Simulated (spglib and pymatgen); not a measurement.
```cif
data_Co2Na2O4
_chemical_formula_sum 'Na2 Co2 O4'
_space_group_name_H-M_alt 'P63/mmc'
_space_group_IT_number 194
_space_group_name_Hall '-P 6c 2c'
_cell_length_a 2.87719
_cell_length_b 2.87719
_cell_length_c 10.38986
_cell_angle_alpha 90.000
_cell_angle_beta 90.000
_cell_angle_gamma 120.000
loop_
_atom_site_label
_atom_site_type_symbol
_atom_site_symmetry_multiplicity
_atom_site_Wyckoff_symbol
_atom_site_fract_x
_atom_site_fract_y
_atom_site_fract_z
_atom_site_occupancy
Na1 Na 2 d 0.66667 0.33333 0.25000 1
Co1 Co 2 a 0.00000 0.00000 0.00000 1
O1 O 4 f 0.33333 0.66667 0.09518 1
```

### Question
What layers does a cut along (100) meet, and what is the surface unit cell?

### Answer
Surface mesh 2.877 Å × 10.390 Å, angle 90.0°, area 29.89 Å². The stacking repeats (up to a lateral shift) every 2.492 Å. Layers (atoms within 0.1 Å grouped), per mesh:

| layer | height (Å) | atoms | formal charge | gap to next (Å) |
|---|---|---|---|---|
| 1 | 0.00 | O2 Na | -3 | 0.83 |
| 2 | 0.83 | Na O2 | -3 | 0.83 |
| 3 | 1.66 | Co2 | +6 | 0.83 |

With formal charges Na +1, Co +3, O -2: the layers are charged, but a repeat unit that starts at layer 2 has no dipole, Tasker type II (non-polar for that cut).

Structure: Materials Project mp-867515, relaxed with DFT. Worked out with spglib and pymatgen to 0.01 Å.
